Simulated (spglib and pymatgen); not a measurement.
# ZrH2 in Fm-3m

Space group Fm-3m (No. 225); a = b = c = 4.818 Å, α = β = γ = 90.00°

| atom | site | symmetry | x | y | z |
|---|---|---|---|---|---|
| Zr | 4a | m-3m | 0.0000 | 0.0000 | 0.0000 |
| H | 8c | -43m | 0.2500 | 0.2500 | 0.2500 |

### Question
Expand the sites to the full conventional cell.

### Answer
12 atoms, in fractional coordinates:

```tsv
atom	x	y	z
Zr	0.0000	0.0000	0.0000
Zr	0.0000	0.5000	0.5000
Zr	0.5000	0.0000	0.5000
Zr	0.5000	0.5000	0.0000
H	0.2500	0.2500	0.2500
H	0.2500	0.2500	0.7500
H	0.2500	0.7500	0.2500
H	0.2500	0.7500	0.7500
H	0.7500	0.2500	0.2500
H	0.7500	0.2500	0.7500
H	0.7500	0.7500	0.2500
H	0.7500	0.7500	0.7500
```

Structure: Materials Project mp-24155, relaxed with DFT. (spglib and pymatgen; tolerance 0.01 Å.)
